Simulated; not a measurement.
# NO on Ru(0001): change of the work function, part 2 of 5

How does NO on the hcp site change the work function of Ru(0001) as the layer fills?

Plane-wave DFT, PBE, built-in PAW (the session's first sound run).

So far, work function, upper face (eV): step 2 (the clean slab) 5.03.

## 3. Adsorbate added, k-mesh 7×7×1, coverage 0.25 ML

System of this step: NO/Ru(0001). The cell holds 18 atoms: 16 Ru, 1 N and 1 O. Its edges and angles: a = 5.400 Å, b = 5.400 Å, c = 27.067 Å, α = 90.0°, β = 90.0°, γ = 60.0°. Vacuum lies along c.

The clean slab as it ended is repeated in the plane and the adsorbate is set on one face; the cell's size fixes the coverage, and the k-mesh shrinks with it to keep the sampling density about even. Adsorbate and upper layers relax, since the dipole depends on the height.

Contents of input.yaml:

```yaml
crystal:
  lattice:
    - [5.4, 0.0, 0.0]
    - [2.7, 4.6765371804, 0.0]
    - [0.0, 0.0, 27.0668015953]
  atoms:
    - { symbol: Ru, position: [0.3333333333, 0.3333333333, 0.3325106577] }
    - { symbol: Ru, position: [0.0, 0.0, 0.41151519] }
    - { symbol: Ru, position: [0.3333333333, 0.3333333333, 0.4912892287] }
    - { symbol: Ru, position: [0.0, 0.0, 0.5681202836] }
    - { symbol: Ru, position: [0.3333333333, 0.8333333333, 0.3325106577] }
    - { symbol: Ru, position: [0.0, 0.5, 0.41151519] }
    - { symbol: Ru, position: [0.3333333333, 0.8333333333, 0.4912892287] }
    - { symbol: Ru, position: [0.0, 0.5, 0.5681202836] }
    - { symbol: Ru, position: [0.8333333333, 0.3333333333, 0.3325106577] }
    - { symbol: Ru, position: [0.5, 0.0, 0.41151519] }
    - { symbol: Ru, position: [0.8333333333, 0.3333333333, 0.4912892287] }
    - { symbol: Ru, position: [0.5, 0.0, 0.5681202836] }
    - { symbol: Ru, position: [0.8333333333, 0.8333333333, 0.3325106577] }
    - { symbol: Ru, position: [0.5, 0.5, 0.41151519] }
    - { symbol: Ru, position: [0.8333333333, 0.8333333333, 0.4912892287] }
    - { symbol: Ru, position: [0.5, 0.5, 0.5681202836] }
    - { symbol: "N", position: [0.3333333333, 0.3333333333, 0.6238935005] }
    - { symbol: O, position: [0.3333333333, 0.3333333333, 0.6674893423] }
kpoints:
  mp_grid: { grid: [7, 7, 1] }
hamiltonian:
  xc: pbe
scf:
  occupations: { method: fermi_dirac, width: 0.1 }
  convergence: { dr2_threshold: 1.0e-08 }
efield:
  axis: 3
  dipole_correction: true
  ramp_position: 0.97
  ramp_width: 0.06
relax:
  f_tol: 0.02
  max_steps: 60
  constraints: [{ sites: [0, 1, 4, 5, 8, 9, 12, 13] }]
output:
  bader: true
  dos: { projected: true, e_range: [-8, 4] }
  write_potential: true
  write_density: true
  volumetric_format: npy
  elf: true
```

The run is started by

```
dft run input.yaml --threads 4 --pin off --max-ram 12288MiB --backend cpu --events-out ev --progress --plain --runs-dir out
```

Numbers of over 12 decimals in the logs are rounded to 6 here.

Log:

```text
[...]
Crystal: 18 atoms, lattice volume = 683.526 Å³
Basis set: ecut = 420 eV, 13261 PW (Γ), exchange–correlation on 80×80×384 points (8 copies of the dense FFT grid, shifted against one another)
Bands: 161, of which v1, the nominal top of the filled ones, is band 134 counted from 1 (133 counted from 0)
Symmetry: 6 space group operations
[...]
k-points: 8 of 49 (time reversal used)
[...]
SCF iter   1: F=—  HF=-95001.350905 eV  |F-HF|=—  |Δ(HF+E_count)|=         —  Δρ=1.20e-2  dr2=6.26e0  ethr=1.77e-3  p=-0.034 e·Å  D=-9.05e-3 V/Å  ΔV_dip=0.24 eV  dr2_dipole=4.38e-1  V_vac-E_F(+/−)=4.97/4.73 eV  ⟨swp⟩=8.0  Hψ=5506  notcnv=0
[...]
SCF iter  10: F=-95001.179136 eV  HF=-95001.179136 eV  |F-HF|=1.61e-7  |Δ(HF+E_count)|=   2.60e-7  Δρ=9.26e-7  dr2=7.66e-9  ethr=3.75e-12  p=-0.077 e·Å  D=-2.05e-2 V/Å  ΔV_dip=0.56 eV  dr2_dipole=9.07e-10  V_vac-E_F(+/−)=5.60/5.04 eV  ⟨swp⟩=11.1  Hψ=9818  notcnv=0
SCF 1 converged in 10 iterations: F = -95001.179136 eV  dr2 = 7.66e-9
[...]
relax step   1: F+E_penalty+E_count = -95001.17913610 eV  Δ(F+E_penalty+E_count) = +0.000e0 eV  max|allowed force component| = 2.891e0 eV/Å  Δτ_max = 0.0000 Å  (10 SCF iters, accepted)
[...]
SCF iter   9: F=-95001.347012 eV  HF=-95001.347012 eV  |F-HF|=3.43e-7  |Δ(HF+E_count)|=   1.24e-6  Δρ=1.09e-6  dr2=7.74e-9  ethr=3.75e-12  p=-0.101 e·Å  D=-2.66e-2 V/Å  ΔV_dip=0.72 eV  dr2_dipole=3.21e-11  V_vac-E_F(+/−)=5.77/5.05 eV  ⟨swp⟩=11.8  Hψ=10386  notcnv=0
SCF 2 converged in 9 iterations: F = -95001.347012 eV  dr2 = 7.74e-9
relax step   2: F+E_penalty+E_count = -95001.34701198 eV  Δ(F+E_penalty+E_count) = -1.679e-1 eV  max|allowed force component| = 1.819e0 eV/Å  Δτ_max = 0.0771 Å  (9 SCF iters, accepted)
[...]
SCF iter  10: F=-95001.421532 eV  HF=-95001.421532 eV  |F-HF|=2.10e-8  |Δ(HF+E_count)|=   7.59e-8  Δρ=4.40e-7  dr2=1.64e-9  ethr=3.75e-12  p=-0.123 e·Å  D=-3.26e-2 V/Å  ΔV_dip=0.88 eV  dr2_dipole=8.43e-13  V_vac-E_F(+/−)=5.94/5.06 eV  ⟨swp⟩=10.0  Hψ=8605  notcnv=0
SCF 3 converged in 10 iterations: F = -95001.421532 eV  dr2 = 1.64e-9
relax step   3: F+E_penalty+E_count = -95001.42153155 eV  Δ(F+E_penalty+E_count) = -7.452e-2 eV  max|allowed force component| = 4.974e-1 eV/Å  Δτ_max = 0.1542 Å  (10 SCF iters, accepted)
[...]
relax step   4: F+E_penalty+E_count = -95001.41574729 eV  Δ(F+E_penalty+E_count) = +5.784e-3 eV  max|allowed force component| = 1.230e0 eV/Å  Δτ_max = 0.0541 Å  (9 SCF iters, rejected (line search))
[...]
relax step   5: F+E_penalty+E_count = -95001.43517829 eV  Δ(F+E_penalty+E_count) = -1.365e-2 eV  max|allowed force component| = 9.778e-2 eV/Å  Δτ_max = 0.0234 Å  (8 SCF iters, accepted)
SCF iter   1: F=—  HF=-95001.433925 eV  |F-HF|=—  |Δ(HF+E_count)|=         —  Δρ=2.24e-4  dr2=7.10e-4  ethr=3.23e-6  p=-0.127 e·Å  D=-3.37e-2 V/Å  ΔV_dip=0.91 eV  dr2_dipole=2.30e-5  V_vac-E_F(+/−)=5.97/5.05 eV  ⟨swp⟩=2.0  Hψ=2092  notcnv=0
[...]
SCF iter   7: F=-95001.435337 eV  HF=-95001.435337 eV  |F-HF|=1.87e-8  |Δ(HF+E_count)|=   1.11e-7  Δρ=4.38e-7  dr2=1.68e-9  ethr=3.75e-12  p=-0.126 e·Å  D=-3.34e-2 V/Å  ΔV_dip=0.90 eV  dr2_dipole=1.61e-11  V_vac-E_F(+/−)=5.96/5.05 eV  ⟨swp⟩=11.2  Hψ=9390  notcnv=0
SCF 6 converged in 7 iterations: F = -95001.435337 eV  dr2 = 1.68e-9
relax step   6: F+E_penalty+E_count = -95001.43533695 eV  Δ(F+E_penalty+E_count) = -1.587e-4 eV  max|allowed force component| = 8.006e-3 eV/Å  Δτ_max = 0.0027 Å  (7 SCF iters, accepted)
NSCF: frozen V_eff on 8 k-points
[...]
WARN: The output density's exchange-correlation potential varies sharply where the density is thin. Do not read a vacuum level from v_tot or v_xc, or from such a field of the output density. On a cell that repeats whose density bears no net charge and no dipole along the vacuum's axis use v_es (v_loc + v_h of the components); under efield.dipole_correction with no amplitude use v_es + v_field, which holds any externa [...]
SCF converged after 7 iterations
Free energy (F): -95001.435337 eV
[...]
Internal energy: -95000.796321 eV  (E = F + TS)
E sigma→0 (E₀):  -95001.115829 eV
Entropy (-TS):   -0.639016 eV (-35.501 meV/atom)
Fermi energy:    4.069874 eV
Dipole field:    D = -0.033426 V/Å  (p = -0.126264 e·Å, saw-weighted, corrected)
Work function:   Φ+ = 5.9570 eV   Φ− = 5.0523 eV
[...]
--- Forces (eV/Å), atoms counted from 1 ---
  atom   1  Ru     0.00000000     0.00000000     0.36393923
  atom   2  Ru    -0.00000000    -0.00000000    -1.23311651
  atom   3  Ru     0.00000000    -0.00000000     0.00086902
  atom   4  Ru     0.00000000     0.00000000    -0.00800581
  atom   5  Ru    -0.14775672     0.08530738     0.65688497
  atom   6  Ru    -0.00003983     0.00002300    -0.36169730
  atom   7  Ru    -0.00210751     0.00121677     0.00210383
  atom   8  Ru     0.00027418    -0.00015830    -0.00490832
  atom   9  Ru     0.00000000    -0.17061476     0.65688497
  atom  10  Ru    -0.00000000    -0.00004599    -0.36169730
  atom  11  Ru     0.00000000    -0.00243354     0.00210383
  atom  12  Ru    -0.00000000     0.00031660    -0.00490832
  atom  13  Ru     0.14775672     0.08530738     0.65688497
  atom  14  Ru     0.00003983     0.00002300    -0.36169730
  atom  15  Ru     0.00210751     0.00121677     0.00210383
  atom  16  Ru    -0.00027418    -0.00015830    -0.00490832
  atom  17  N      0.00000000    -0.00000000    -0.00404501
  atom  18  O      0.00000000    -0.00000000     0.00322335
  max |Σ_I F_I| component: 1.38e-5 eV/Å
--- Band table (eV; the first three rows and the last of 8) ---
  k-point 0: bands = [... 130 lower, 4.7663, 4.7663, 4.7888, 5.0193, 5.0193, 5.0474, 5.1938, 5.1938, ... 23 higher]
  k-point 1: bands = [... 130 lower, 4.2407, 4.6275, 4.6349, 4.7584, 4.8489, 4.8938, 4.9908, 5.0359, ... 23 higher]
  k-point 2: bands = [... 130 lower, 3.9272, 3.9862, 3.9953, 4.2903, 4.4040, 4.4954, 4.6096, 4.6214, ... 23 higher]
  k-point 7: bands = [... 130 lower, 3.5331, 3.5729, 3.7306, 3.8526, 3.8922, 4.1481, 4.2353, 4.3457, ... 23 higher]
--- Relaxed structure (6 steps of the walk, 5 accepted, 0 SCFs on fresh bases) ---
  F+E_penalty+E_count = -95001.43533695 eV   max|allowed force component| = 8.006e-3 eV/Å
  atoms:
    - { symbol: Ru, position: [0.333333, 0.333333, 0.332511] }
    - { symbol: Ru, position: [6.1679056930800195e-18, 6.1679056930800195e-18, 0.411515] }
    - { symbol: Ru, position: [0.333333, 0.333333, 0.490452] }
    - { symbol: Ru, position: [5.7469270879907484e-18, 6.167905693080021e-18, 0.566986] }
    - { symbol: Ru, position: [0.333333, 0.833333, 0.332511] }
    - { symbol: Ru, position: [0.0, 0.5, 0.411515] }
    - { symbol: Ru, position: [0.335495, 0.832252, 0.491576] }
    - { symbol: Ru, position: [-0.00986405, 0.504932, 0.570980] }
    - { symbol: Ru, position: [0.833333, 0.333333, 0.332511] }
    - { symbol: Ru, position: [0.5, 6.1679056930800195e-18, 0.411515] }
    - { symbol: Ru, position: [0.832252, 0.335495, 0.491576] }
    - { symbol: Ru, position: [0.504932, -0.00986405, 0.570980] }
    - { symbol: Ru, position: [0.833333, 0.833333, 0.332511] }
    - { symbol: Ru, position: [0.5, 0.5, 0.411515] }
    - { symbol: Ru, position: [0.832252, 0.832252, 0.491576] }
    - { symbol: Ru, position: [0.504932, 0.504932, 0.570980] }
    - { symbol: N, position: [0.333333, 0.333333, 0.618514] }
    - { symbol: O, position: [0.333333, 0.333333, 0.663565] }
--- Bader charges: 18 sites ---
  site symbol  charge [e]  shift [e]
     0     Ru     -0.0502     0.0000
     1     Ru      0.0596     0.0000
     2     Ru      0.0483     0.0000
     3     Ru      0.0060     0.0000
     4     Ru     -0.0531     0.0000
     5     Ru      0.0538     0.0000
     6     Ru      0.0343     0.0000
     7     Ru      0.1489     0.0002
     8     Ru     -0.0531     0.0000
     9     Ru      0.0538     0.0000
    10     Ru      0.0343     0.0000
    11     Ru      0.1489     0.0002
    12     Ru     -0.0531     0.0000
    13     Ru      0.0538     0.0000
    14     Ru      0.0343     0.0000
    15     Ru      0.1489     0.0002
    16      N     -0.2356     0.0019
    17      O     -0.3800     0.0012
  estimated error of the sums over rays = 5.7e-4 e
```

The job ended after 3 min (4 threads of Arm Neoverse V2, shared host; peak memory 2.7 GiB).

This run has no spin polarisation although its electron count is odd.

The steps of the relaxation:

| step | energy less that of the first step (eV) | largest force component (eV/Å) |
| --- | --- | --- |
| 1 | 0.0000 | 2.8912 |
| 2 | -0.1679 | 1.8192 |
| 3 | -0.2424 | 0.4974 |
| 4 | -0.2366 | 1.2301 |
| 5 | -0.2560 | 0.0978 |
| 6 | -0.2562 | 0.0080 |

Relaxation step 4 was tried and not accepted.

The run keeps the 6 symmetry operations that it works with, so distortions that break them were not tested.

The atoms that moved most (Å):

| atom | dx | dy | dz | length |
| --- | --- | --- | --- | --- |
| N17 | 0.000 | 0.000 | -0.146 | 0.146 |
| O18 | 0.000 | 0.000 | -0.106 | 0.106 |
| Ru16 | 0.040 | 0.023 | 0.077 | 0.090 |
| Ru12 | 0.000 | -0.046 | 0.077 | 0.090 |
| Ru8 | -0.040 | 0.023 | 0.077 | 0.090 |
| Ru4 | 0.000 | 0.000 | -0.031 | 0.031 |
| Ru3 | 0.000 | 0.000 | -0.023 | 0.023 |
| Ru7 | 0.009 | -0.005 | 0.008 | 0.013 |

The relaxed structure:

```xyz
18
Lattice="5.4000 0.0000 0.0000 2.7000 4.6765 0.0000 0.0000 0.0000 27.0668" Properties=species:S:1:pos:R:3
Ru    2.7000    1.5588    9.0000
Ru    0.0000    0.0000   11.1384
Ru    2.7000    1.5588   13.2750
Ru    0.0000    0.0000   15.3465
Ru    4.0500    3.8971    9.0000
Ru    1.3500    2.3383   11.1384
Ru    4.0588    3.8921   13.3054
Ru    1.3101    2.3613   15.4546
Ru    5.4000    1.5588    9.0000
Ru    2.7000    0.0000   11.1384
Ru    5.4000    1.5690   13.3054
Ru    2.7000   -0.0461   15.4546
Ru    6.7500    3.8971    9.0000
Ru    4.0500    2.3383   11.1384
Ru    6.7412    3.8921   13.3054
Ru    4.0899    2.3613   15.4546
N     2.7000    1.5588   16.7412
O     2.7000    1.5588   17.9606
```

Numbers from this step:

```yaml
energy_at_zero_smearing: -95001.1158 eV
work_function_upper_face: 5.957 eV
work_function_lower_face: 5.052 eV
dipole_along_the_normal: -0.1263 e·Å
step_between_the_vacuum_levels: 0.9047 eV
```

Running mean over 2.138 Å of the planar mean; the ramp of the sawtooth is left out. The electron's electrostatic potential energy less the Fermi level by z:

| z (Å) | electron's electrostatic potential energy less the Fermi level (eV) |
| --- | --- |
| 3.5 | 5.05 |
| 4.0 | 5.05 |
| 4.5 | 5.05 |
| 5.0 | 5.05 |
| 5.5 | 5.03 |
| 6.0 | 4.96 |
| 6.5 | 4.74 |
| 7.0 | 3.92 |
| 7.5 | 0.725 |
| 8.0 | -6.30 |
| 8.5 | -12.4 |
| 9.0 | -14.3 |
| 9.5 | -14.6 |
| 10.0 | -14.7 |
| 10.5 | -14.8 |
| 11.0 | -14.8 |
| 11.5 | -14.8 |
| 12.0 | -14.6 |
| 12.5 | -14.6 |
| 13.0 | -14.8 |
| 13.5 | -14.9 |
| 14.0 | -14.9 |
| 14.5 | -14.9 |
| 15.0 | -14.8 |
| 15.5 | -14.8 |
| 16.0 | -13.1 |
| 16.5 | -6.95 |
| 17.0 | -0.801 |
| 17.5 | 1.93 |
| 18.0 | 3.49 |
| 18.5 | 4.41 |
| 19.0 | 5.18 |
| 19.5 | 5.79 |
| 20.0 | 5.94 |
| 20.5 | 5.95 |
| 21.0 | 5.96 |
| 21.5 | 5.96 |
| 22.0 | 5.96 |
| 22.5 | 5.96 |
| 23.0 | 5.96 |
| 23.5 | 5.96 |

The density of states has structure finer than the step of the table below, so its rows give means over 0.25 eV, whole bins alone (the curve runs from -8 to 1.98 eV). Peaks (eV: height): -7.370: 72.4, -3.550: 36.6, -2.890: 45.9, -2.650: 37.2, -2.320: 37.8, -2.110: 45.6, -1.890: 40.6.

Table of density of states by energy, zero at the Fermi level; means over each step:

| energy (eV) | density of states (states/eV a cell) |
| --- | --- |
| -7.75 | 6.91 |
| -7.50 | 11.1 |
| -7.25 | 6.01 |
| -7.00 | 0.931 |
| -6.75 | 0.984 |
| -6.50 | 1.10 |
| -6.25 | 1.73 |
| -6.00 | 6.17 |
| -5.75 | 17.0 |
| -5.50 | 17.0 |
| -5.25 | 24.1 |
| -5.00 | 20.9 |
| -4.75 | 15.7 |
| -4.50 | 24.0 |
| -4.25 | 23.4 |
| -4.00 | 20.2 |
| -3.75 | 16.5 |
| -3.50 | 15.5 |
| -3.25 | 15.0 |
| -3.00 | 21.8 |
| -2.75 | 31.2 |
| -2.50 | 22.2 |
| -2.25 | 30.4 |
| -2.00 | 32.0 |
| -1.75 | 26.6 |
| -1.50 | 25.1 |
| -1.25 | 23.4 |
| -1.00 | 18.9 |
| -0.75 | 16.7 |
| -0.50 | 18.2 |
| -0.25 | 19.4 |
| 0.00 | 18.5 |
| 0.25 | 17.2 |
| 0.50 | 20.7 |
| 0.75 | 21.3 |
| 1.00 | 23.2 |
| 1.25 | 27.8 |
| 1.50 | 24.4 |
| 1.75 | 13.3 |

Projected DOS per atom over height of the atomic layer and energy from the Fermi level. Layers: Ru4 Ru4 Ru4 Ru4 N O from below.

Values in states/eV, 22 rows by 6 columns, each cell a mean:
```
0.79 0.80 0.82 0.80 0.35 0.17
1.40 2.03 1.98 1.12 0.19 0.11
1.49 1.27 1.29 1.29 0.13 0.11
1.50 1.16 1.06 1.22 0.27 0.34
1.47 0.93 0.93 1.17 0.23 0.37
1.39 0.82 0.88 1.25 0.21 0.47
1.35 0.68 0.80 1.20 0.20 0.55
1.83 1.32 1.23 1.59 0.13 0.53
2.27 1.51 1.40 1.75 0.11 0.75
1.82 1.36 1.43 1.94 0.07 0.63
1.60 1.61 1.72 1.76 0.02 0.48
0.91 1.08 1.00 0.99 0.03 0.18
1.03 1.03 1.01 0.97 0.04 0.11
1.32 1.55 1.49 1.26 0.06 0.18
1.28 1.21 1.21 1.39 0.08 0.26
0.89 1.61 1.62 0.91 0.08 0.16
0.60 1.78 1.76 0.56 0.05 0.08
0.20 0.89 0.92 0.23 0.03 0.03
0.03 0.13 0.12 0.03 0.01 0.01
0.02 0.10 0.09 0.02 0.02 0.02
0.01 0.06 0.08 0.34 4.19 2.37
0.00 0.00 0.02 0.20 1.23 2.96
```
Columns: height of the atomic layer (Å) from 9 to 18.0 (not evenly spaced); rows upwards: energy from the Fermi level (eV) from -7.96 to 1.95.

Valence density in the ca plane at fractional y = 0.333, with atoms of Ru and N and O within 0.2 Å of it. It is the smooth field of the valence electrons, not physical close to the nuclei.

Ten steps, logarithmic in the rise over the least value, from '0' (0.00 × 1e0 e/Å³) to '9' (9.53 × 1e0 e/Å³), each cell a mean:
```
86433433357875333432100000000000000000000000
98533333369997433332100000000000000000000000
98533333369997433322100000000000000000000000
86433333357885333432100000000000000000000000
54334553334553334543110000000000000000000000
33335654333333345653211000000000000000000000
43334554334543334544332232100000000000000000
86433433357875333345655665200000000000000000
98533333479997432346777897410000000000000000
98533333479997432346777897410000000000000000
86433333357885333345665675200000000000000000
54334553334543334544332332100000000000000000
33335664333333345653211110000000000000000000
43334554334443335553210000000000000000000000
```
Columns run along c (16.0 Å, from fractional 0.35 to 0.94 of the cell), rows up along a (5.4 Å). Atoms in or near the plane, at fractional coordinates: Ru at (0.49, 0.33), Ru at (0.49, 0.83), N at (0.62, 0.33), O at (0.66, 0.33).

Electrostatic potential energy in the ca plane at fractional y = 0.333, with atoms of Ru and N and O within 0.2 Å of it. With pseudopotentials it is smooth inside the atoms' cores, unlike the true potential.

Values in eV, 8 rows by 16 columns, each cell a mean:
```
-32 -50   1   1 -14 -62  -5   1   6   9  10  10  10  10  10  10
-44 -63   1   3 -21 -76  -9   3   7   9   9  10  10  10  10  10
 -6 -13  -1  -9  -1 -18   0 -10   3   9  10  10  10  10  10  10
  2  -1  -3 -16   2  -3   2 -15   1   7   9  10  10  10  10  10
-32 -49   1   1 -16 -60  -4   0 -23 -23  -9  10  10  10  10  10
-44 -63   1   3 -24 -76  -7   2 -39 -40 -19  10  10  10  10  10
 -6 -13  -1  -9  -2 -18   1  -8  -2   2   6  10  10  10  10  10
  2  -1  -3 -16   2  -2   1 -16   2   8  10  10  10  10  10  10
```
Columns run along c (16.0 Å, from fractional 0.30 to 0.89 of the cell; values clipped at the 3rd and 97th percentile), rows up along a (5.4 Å). Atoms in or near the plane, at fractional coordinates: Ru at (0.33, 0.33), Ru at (0.49, 0.33), Ru at (0.33, 0.83), Ru at (0.49, 0.83), N at (0.62, 0.33), O at (0.66, 0.33).

ELF in the ca plane at fractional y = 0.333, with atoms of Ru and N and O within 0.2 Å of it. It is the smooth field of the valence electrons, not physical close to the nuclei.

Values, 8 rows by 16 columns, each cell a mean:
```
0.45 0.52 0.28 0.26 0.36 0.57 0.31 0.27 0.28 0.08 0.00 0.00 0.00 0.00 0.00 0.00
0.48 0.51 0.29 0.28 0.39 0.54 0.33 0.30 0.32 0.10 0.00 0.00 0.00 0.00 0.00 0.00
0.31 0.35 0.27 0.30 0.28 0.37 0.27 0.32 0.21 0.04 0.04 0.01 0.00 0.00 0.00 0.00
0.29 0.28 0.27 0.36 0.27 0.29 0.26 0.34 0.29 0.24 0.48 0.08 0.00 0.00 0.00 0.00
0.44 0.52 0.28 0.27 0.37 0.57 0.29 0.22 0.62 0.62 0.78 0.18 0.00 0.00 0.00 0.00
0.48 0.51 0.29 0.28 0.40 0.54 0.32 0.24 0.55 0.60 0.75 0.19 0.00 0.00 0.00 0.00
0.31 0.35 0.27 0.30 0.29 0.38 0.26 0.27 0.46 0.42 0.66 0.12 0.00 0.00 0.00 0.00
0.29 0.27 0.27 0.36 0.26 0.28 0.27 0.38 0.19 0.06 0.15 0.03 0.00 0.00 0.00 0.00
```
Columns run along c (16.0 Å, from fractional 0.30 to 0.89 of the cell), rows up along a (5.4 Å). Atoms in or near the plane, at fractional coordinates: Ru at (0.33, 0.33), Ru at (0.49, 0.33), Ru at (0.33, 0.83), Ru at (0.49, 0.83), N at (0.62, 0.33), O at (0.66, 0.33).

The relaxation took 6 steps and lowered the energy by 0.26 eV; the largest force on the free atoms ends at 0.0080 eV/Å.

By hand: a sheet of dipoles makes a step −p/(ε₀A) in the electron's potential. With e/ε₀ = 180.95 V·Å, p = -0.1263 e·Å and A = 25.25 Å², that is −180.95 × (-0.1263) / 25.25 = +0.905 eV, and the two vacuum levels of the run differ by +0.905 eV.

The covered face has 5.96 eV, +0.93 eV against the clean one; the bare back face has moved by -0.01 eV, a measure of how thin the slab is.

(Continued in part 3 of 5.)

[Logs are printed without paths, hosts, clocks, repeated set-up lines and the standing remarks that a program may print on its own settings, such as how far it seeks lower states.]

[Hosts, paths, dates, database ids (printed as entryN), source tags and the programs' standing remarks are cut or masked in the printed files.]

[Maps of the electrostatic potential energy from the program leave out the sawtooth potential of an applied field or a dipole correction, so their vacuum need not be flat; planar profiles and work functions include it.]

[The density of states shown here was stored with 400 of the rows of the run's finer table, so its peaks can read low, often by over a quarter, or be missed, and its means over a window can be off by a tenth or more.]
